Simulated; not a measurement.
Job for the program: R-CCSD(T)/aug-cc-pVDZ on H2O (SMILES O) with ghost functions, monomers drawn apart or pushed together.

Input for the program:
```yaml
crystal:
  periodic: [false, false, false]
  atoms:
    - {symbol: O, position_ang: [-0.50999344, -0.24998942, 0.81977079]}
    - {symbol: H, position_ang: [-0.89635129, 0.48937373, 0.34103602]}
    - {symbol: H, position_ang: [-0.84043481, -0.16947427, 1.73175371]}
basis:
  gaussian:
    orbitals: aug-cc-pVDZ
    ghost_atoms:
      - {symbol: C, position_ang: [1.20532142, -1.13843060, 4.65858636]}
      - {symbol: C, position_ang: [0.29713971, 0.03391227, 4.99691224]}
      - {symbol: C, position_ang: [0.86775384, 1.36692564, 4.55288588]}
      - {symbol: O, position_ang: [-0.98190449, -0.10264911, 4.33872803]}
      - {symbol: H, position_ang: [2.16769474, -1.03511960, 5.16372165]}
      - {symbol: H, position_ang: [1.37763057, -1.18535378, 3.58214640]}
      - {symbol: H, position_ang: [0.76224956, -2.08439572, 4.98073822]}
      - {symbol: H, position_ang: [0.12009292, 0.06041284, 6.07889562]}
      - {symbol: H, position_ang: [0.17574179, 2.17606991, 4.78810567]}
      - {symbol: H, position_ang: [1.04698500, 1.35960603, 3.47649465]}
      - {symbol: H, position_ang: [1.81328982, 1.56075580, 5.06103578]}
      - {symbol: H, position_ang: [-1.37050116, -0.94744279, 4.59264283]}
magnetization: {spin_polarized: false}
correlation: {method: ccsd_t, electrons: outside_noble_gas}
scf: {lower_state_search: off}
```

Program output:

```
WARN dft: RAYON_NUM_THREADS=1 ignored (pool sized by the plan → 1); use --threads N
Functional definition: HF
these checks for a lower state are left out or cut short: stability, starts, cluster_reference, orbital_swaps, neighbouring_geometries, increment
integrals: 0.88 GiB planned
1556 factors; integrals over basis functions are off by at most 1.1e-3 eV
mean field: 0.50 GiB planned
mean field evaluation 1: about -2067.3041 eV, gradient 3.3e1 eV
mean field evaluation 2: about -2067.3035 eV, gradient 3.3e1 eV
mean field evaluation 4: about -2069.1669 eV, gradient 1.5e0 eV
mean field evaluation 8: about -2069.1748 eV, gradient 6.1e-4 eV
mean field -2069.17476603 eV, -76.0407701146 hartree, gradient 2.2e-6 eV, S^2 0.000000; 0 other end points of the search recorded, 0 dependent functions left out
1 core orbitals not correlated
reference -2069.17476603 eV, -76.0407701146 hartree; 4, 4 occupied and 200, 200 virtual orbitals, 1556 factors
second order -6.00214321 eV of doubles, -0.00000000 eV of singles
coupled cluster: 1.23 GiB planned
cycle   1  -6.05612569 eV  change   -5.4e-2 eV  update   5.2e-2
cycle   2  -6.17782692 eV  change   -1.2e-1 eV  update   1.4e-2
cycle   3  -6.21422118 eV  change   -3.6e-2 eV  update   7.2e-3
cycle   4  -6.21202890 eV  change    2.2e-3 eV  update   1.3e-3
cycle   5  -6.21160730 eV  change    4.2e-4 eV  update   5.0e-4
cycle   6  -6.21176269 eV  change   -1.6e-4 eV  update   1.4e-4
cycle   7  -6.21173668 eV  change    2.6e-5 eV  update   5.1e-5
cycle   8  -6.21171516 eV  change    2.2e-5 eV  update   1.7e-5
cycle   9  -6.21171167 eV  change    3.5e-6 eV  update   5.6e-6
perturbative correction -0.14549939 eV, -0.0053470040 hartree
Total energy: -2075.53197709 eV, -76.2743933120 hartree
Checks for a lower state left out: stability, starts, cluster_reference, orbital_swaps, neighbouring_geometries, increment
```

Self-consistency was reached.

Cost: very roughly 4 core-minutes.
